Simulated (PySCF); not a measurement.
Gas-phase reaction: GaH₂Cl = GaH + HCl

Energies from PySCF, thermal terms from the rigid-rotor harmonic-oscillator model, ideal gas at 1 bar. † marks an energy on the PBE0/def2-TZVP geometry and frequencies. MP2 and CCSD(T) freeze the core. All species are closed-shell singlets. B3LYP is the form with VWN-RPA correlation. Ga: all electrons, no relativistic terms. GaH₂Cl, GaH: computed as isolated molecules; such fragments, hydroxides, amides, oligomers or adducts are transient or little studied in the gas. MP2 isn't extrapolated to the basis-set limit; its ΔH°(298 K) is 215.1 kJ in def2-SVP and 214.7 kJ in def2-TZVPP. CCSD(T) isn't extrapolated to the basis-set limit; its ΔH°(298 K) is 193.3 kJ in def2-SVP and 196.3 kJ in def2-TZVPP. The harmonic model lacks anharmonicity and excited electronic states, which grow with temperature; levels with a mode under 35 cm⁻¹ are left out.

```tsv
level	ΔE electronic, kJ	ΔH°(298 K), kJ	ΔS°(298 K), J/K	ΔG°(2500 K), kJ
B3LYP/def2-TZVP†	179	174	122	-121
BLYP/def2-TZVP†	165	160	122	-135
CCSD(T)/def2-TZVPP†	201	196	122	-99
HF/def2-TZVP†	194	189	122	-106
MP2/def2-TZVPP†	219	215	122	-80
PBE0/def2-SVP†	211	206	122	-89
```
ΔH° is lowest at BLYP/def2-TZVP† and highest at MP2/def2-TZVPP†. No reference value is set beside these.
